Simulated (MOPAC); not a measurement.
Input for MOPAC: PM6 on CH2BNO2 (SMILES O=C=NBO).

```
PM6 1SCF PRECISE CHARGE=0 THREADS=1
CH2BNO2

O      2.87030317 1    -0.37446807 1     0.34192635 1
C      1.72840842 1    -0.14996026 1     0.30915446 1
N      0.57096979 1     0.17201789 1     0.26641634 1
B     -0.78829453 1    -0.29084843 1     0.30082236 1
O     -1.81112495 1     0.58554103 1     0.20321239 1
H     -1.04271674 1    -1.44592043 1     0.41517133 1
H     -1.52754519 1     1.50363829 1     0.11309325 1
```

The log:

```
*******************************************************************************
 **                                                                           **
 **                              MOPAC v23.2.5                                **
 **                                                                           **
 *******************************************************************************
 ** MOPAC's Digital Object Identifier: https://doi.org/10.5281/zenodo.6511958 **
 **                                                                           **
 ** Please cite the open-source release paper for use of this MOPAC version:  **
 ** J. E. Moussa and J. J. P. Stewart (2026)                                  **
 ** MOPAC: An open-source semiempirical molecular orbital program             **
 ** J. Open Source Softw., 11(119), 8025, https://doi.org/10.21105/joss.08025 **
 *******************************************************************************

                              PM6 CALCULATION RESULTS

 *******************************************************************************
 *  PM6        - The PM6 Hamiltonian to be used
 *
 *
 *
 *                 CHARGE ON SYSTEM = 0
 *
 *
 *
 *  PRECISE    - TIGHTER CRITERIA TO BE USED
 *  1SCF       - DO 1 SCF AND THEN STOP
 *  THREADS=1  - MULTI-THREADING NOT USED
 *  T=         - A TIME OF 172800.0 SECONDS REQUESTED
 *  DUMP=N     - RESTART FILE WRITTEN EVERY 7200.0 SECONDS REQUESTED
 *******************************************************************************
PM6 1SCF PRECISE CHARGE=0 THREADS=1
 CH2BNO2

   ATOM   CHEMICAL          X               Y               Z
  NUMBER   SYMBOL      (ANGSTROMS)     (ANGSTROMS)     (ANGSTROMS)

     1       O          2.87030317  *  -0.37446807  *   0.34192635  *
     2       C          1.72840842  *  -0.14996026  *   0.30915446  *
     3       N          0.57096979  *   0.17201789  *   0.26641634  *
     4       B         -0.78829453  *  -0.29084843  *   0.30082236  *
     5       O         -1.81112495  *   0.58554103  *   0.20321239  *
     6       H         -1.04271674  *  -1.44592043  *   0.41517133  *
     7       H         -1.52754519  *   1.50363829  *   0.11309325  *



          CARTESIAN COORDINATES

    NO.       ATOM           X           Y           Z

     1         O          2.8703     -0.3745      0.3419
     2         C          1.7284     -0.1500      0.3092
     3         N          0.5710      0.1720      0.2664
     4         B         -0.7883     -0.2908      0.3008
     5         O         -1.8111      0.5855      0.2032
     6         H         -1.0427     -1.4459      0.4152
     7         H         -1.5275      1.5036      0.1131

 General Reference for PM6:
 "Optimization of Parameters for Semiempirical Methods V: Modification of NDDO Approximations
 and Application to 70 Elements", J. J. P. Stewart, J. Mol. Mod., 13, 1173-1213 (2007)
 URL: https://link.springer.com/article/10.1007/s00894-007-0233-4

           Empirical Formula: C H2 N O2 B  =     7 atoms



      MOLECULAR POINT GROUP   :   Cs


      RHF CALCULATION, NO. OF DOUBLY OCCUPIED LEVELS = 13


 -------------------------------------------------------------------------------
 PM6 1SCF PRECISE CHARGE=0 THREADS=1
 CH2BNO2



     1SCF WAS SPECIFIED, SO BFGS WAS NOT USED
     SCF FIELD WAS ACHIEVED


                              PM6 CALCULATION
                                                       MOPAC v23.2.5 Linux




          FINAL HEAT OF FORMATION =       -113.70760 KCAL/MOL =    -475.75260 KJ/MOL


          COSMO AREA              =        102.71 SQUARE ANGSTROMS
          COSMO VOLUME            =         83.59 CUBIC ANGSTROMS

          IONIZATION POTENTIAL    =         10.950265 EV
          HOMO LUMO ENERGIES (EV) =        -10.950 -0.039
          NO. OF FILLED LEVELS    =         13
          MOLECULAR WEIGHT        =         70.8423         POINT GROUP:  Cs

          MOLECULAR DIMENSIONS (Angstroms)

            Atom       Atom       Distance
            H     7    O     1     4.78756
            H     6    H     7     2.53217
            O     5    N     3     0.00020


          SCF CALCULATIONS        =          1





   ATOM   CHEMICAL          X               Y               Z
  NUMBER   SYMBOL      (ANGSTROMS)     (ANGSTROMS)     (ANGSTROMS)

     1       O          2.87030317  *  -0.37446807  *   0.34192635  *
     2       C          1.72840842  *  -0.14996026  *   0.30915446  *
     3       N          0.57096979  *   0.17201789  *   0.26641634  *
     4       B         -0.78829453  *  -0.29084843  *   0.30082236  *
     5       O         -1.81112495  *   0.58554103  *   0.20321239  *
     6       H         -1.04271674  *  -1.44592043  *   0.41517133  *
     7       H         -1.52754519  *   1.50363829  *   0.11309325  *

                             CARTESIAN COORDINATES

   1    O        2.870303170    -0.374468070     0.341926350
   2    C        1.728408420    -0.149960260     0.309154460
   3    N        0.570969790     0.172017890     0.266416340
   4    B       -0.788294530    -0.290848430     0.300822360
   5    O       -1.811124950     0.585541030     0.203212390
   6    H       -1.042716740    -1.445920430     0.415171330
   7    H       -1.527545190     1.503638290     0.113093250


           Empirical Formula: C H2 N O2 B  =     7 atoms



      MOLECULAR POINT GROUP   :   Cs


                  EIGENVALUES
 -33.92179 -33.13470 -31.09918 -21.93800 -20.09192 -17.58748 -16.98525 -16.67341
 -14.29228 -13.95097 -13.53832 -11.39183 -10.95026  -0.03866   0.33552   1.11328
   1.98276   2.70968   3.66326   4.50427   4.91757   5.80430


              NET ATOMIC CHARGES AND DIPOLE CONTRIBUTIONS

  ATOM NO.   TYPE          CHARGE      No. of ELECS.   s-Pop       p-Pop
    1          O          -0.347509        6.3475     1.83845     4.50906
    2          C           0.583246        3.4168     1.03452     2.38224
    3          N          -0.564204        5.5642     1.57288     3.99132
    4          B           0.374481        2.6255     0.97475     1.65077
    5          O          -0.461957        6.4620     1.72575     4.73621
    6          H           0.081180        0.9188     0.91882
    7          H           0.334762        0.6652     0.66524
 DIPOLE           X         Y         Z       TOTAL
 POINT-CHG.    -1.758    -0.230     0.007     1.773
 HYBRID         0.678     0.731    -0.068     0.999
 SUM           -1.081     0.501    -0.061     1.193


          ATOMIC ORBITAL ELECTRON POPULATIONS

     Atom    s        px        py        pz
    1  O   1.83845   1.25061   1.62300   1.63544
    2  C   1.03452   0.83080   0.77611   0.77533
    3  N   1.57288   1.09640   1.42121   1.47372
    4  B   0.97475   0.55510   0.76753   0.32813
    5  O   1.72575   1.60240   1.34755   1.78625
    6  H   0.91882
    7  H   0.66524

 **********************
 *                    *
 * JOB ENDED NORMALLY *
 *                    *
 **********************




 == MOPAC DONE ==
```

The run finished.

Cost: very roughly 0.03 core-seconds.
